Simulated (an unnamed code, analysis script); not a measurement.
**From energies to an anisotropy constant: a free-standing triangular Ti monolayer, spacing 3.288 Å**

Spin–orbit runs give the energy of a free-standing triangular Ti monolayer, spacing 3.288 Å for a few directions of the moments. Turn them into an anisotropy constant by hand, and predict a withheld direction.

Calculated with the unnamed code; LDA, PAW set soft_1 (files made for PBE).

## 1. The structure

The cell holds 1 atom: 1 Ti. Cell: a = 3.288 Å, b = 3.288 Å, c = 14.000 Å, α = 90.0°, β = 90.0°, γ = 120.0°. An idealised lattice of chosen spacing, in vacuum. Vacuum lies along c.

## 2. One of the runs

File input.yaml:

```yaml
crystal:
  lattice:
    - [3.288, 0.0, 0.0]
    - [-1.644, 2.847492, 0.0]
    - [0.0, 0.0, 14.0]
  atoms:
    - { symbol: Ti, position: [0.0, 0.0, 0.5], spin: 1.82, spin_axis: [0.0, 0.0, 1.0] }
kpoints:
  mp_grid: { grid: [33, 33, 1] }
hamiltonian:
  xc: lda
  pseudopotentials: { kind: paw_fr, paw: { folder: soft_1 }, xc_functional: pbe }
scf:
  occupations: { method: fermi_dirac, width: 0.1 }
  max_iter: 120
  convergence: { dr2_threshold: 1.0e-08 }
  lower_state_search: "off"
basis:
  ecutwfc: 420.0
magnetization:
  noncollinear: true
  spin_orbit: true
output:
  hubbard: { sites: [{ species: Ti, l: d }] }
```

The run is started by

```console
$ dft run input.yaml --threads 1 --pin off --max-ram 2048MiB --backend cpu --events-out ev --progress --plain --runs-dir out
```

Numbers of over 12 decimals in the logs are rounded to 6 here.

Log:

```text
Engine: dft, x86_64-unknown-linux-gnu
Pseudopotentials: kind: paw_fr
Pseudopotential: Ti, paw, valence charge 12, recommended cutoff 420 eV (normal), soft_1/Ti.paw
Functional definition: SPW92
  exchange = slater_x
  correlation = pw_c
Crystal: 1 atoms, lattice volume = 131.076 Å³
Basis set: ecut = 420 eV, 2627 PW (Γ)
[...]
--- Occupation matrices: 1 shell (Löwdin-built; ε = 2.00e-2, provisional) ---
  Ti0 d_3D: site group D6h (6/mmm)
  Ti0 d_3D spinor Tr n = 2.6837  λ = 0.001 0.001 0.033 0.119 0.120 0.407 0.473 0.486 0.512 0.532  [2× xz 0.50 E1/2g(0.50) | z2 1.00 E1/2g(1.00) | 2× x2-y2 0.50 E5/2g(0.50) | z2 1.00 E1/2g(1.00) | 2× xz 0.50 E1/2g(0.50) | 2× x2-y2 0.50 E5/2g(0.50)]
  Tr n, λ and their labels are of the run-group-symmetrised matrices; stabiliser: 24 of 48 elements of G0×{1,Θ} (closed), max defect 1.7e-15 at τ = 4.2e-3
[key lines of the parts left out:]
SCF converged after 17 iterations
Magnetization: |M| = 2.3967 μB,  M = (-0.0000, +0.0000, +2.3967) μB
Free energy (F): -2447.326659 eV
Fermi energy:    -1.652043 eV
```

Wall time 59 s (1 thread of INTEL XEON PLATINUM 8581C at 2.30GHz (Emerald Rapids), shared host); peak memory 0.88 GiB.

## 3. The energies

The runs differ in the direction of the moments alone; energies count from the first direction, for a cell with a net spin moment of 2.40 μB.

| moments | E on 25×25×1 (meV) | E on 33×33×1 (meV) |
| --- | --- | --- |
| normal | 0.0 | 0 |
| in plane, along a | 0.0385 | 0.0385 |
| in plane, across a | 0.0385 | 0.0385 |
| tilted by 45 degrees | ? | ? |

Wanted: E on 33×33×1 for the direction «tilted by 45 degrees».

## 4. The model

With one unique axis the lowest term is E = K₁ sin²θ, θ measured from the first direction. At 90° this gives K₁ = 0.0385 meV a cell, and at 45° E = K₁/2 = 0.0192 meV.

## 5. The dipole term that DFT leaves out

Point dipoles m on this lattice have the energy ½ C S an atom when normal to the sheet and −¼ C S in it, with C = μ₀m²/4π and S = Σ 1/r³ = 11.03/a³. With μ₀μB²/4π = 0.05368 meV Å³, m = 2.40 μB and a = 3.288 Å, the plane is favoured by ¾ × 0.05368 × 2.40² × 11.03/3.288³ = 0.0718 meV.

## 6. Outcome

```
K₁                                  : 0.0385 meV a cell
predicted                           : 0.0192 meV
computed                            : 0.0192 meV
dipole term, in favour of the plane : 0.0718 meV
```

In words: The model predicts 0.0192 meV, and the run gave 0.0192 meV. With a second term K₂ sin⁴θ the two angles give K₂ = 4 (E(90°)/2 − E(45°)) = 2.0e-4 meV. From the coarser mesh to the finer, E(in plane, along a) goes from 0.0385 to 0.0385 meV; over all meshes run it spans 0.038 to 0.039 meV. With the dipole term E(in plane) − E(normal) becomes -0.0333 meV, so the moments prefer the plane, against the spin–orbit part alone. These are free energies at a smearing of 0.1 eV; extrapolated to zero smearing, E(in plane, along a) is 0.0563 meV in place of 0.0385. All of this holds for the ferromagnetic order; whether the real compound orders so is not tested. Energies are free energies at a smearing of 0.1 eV, and with partly filled levels differences shift, at times strongly, as the smearing goes to zero. The cell was taken as built, with atoms unrelaxed. In doubt: the program's search for lower states was switched off, so a lower magnetic state than those reached may exist.

[Logs and program files are shortened in this print: banners, set-up blocks, solver, clock and traceback lines can be left out without a mark of their own.]

[Logs are printed without paths, hosts, clocks, repeated set-up lines and the standing remarks that a program may print on its own settings, such as how far it seeks lower states.]

[Hosts, paths, dates, database ids (printed as entryN), source tags and the programs' standing remarks are cut or masked in the printed files.]
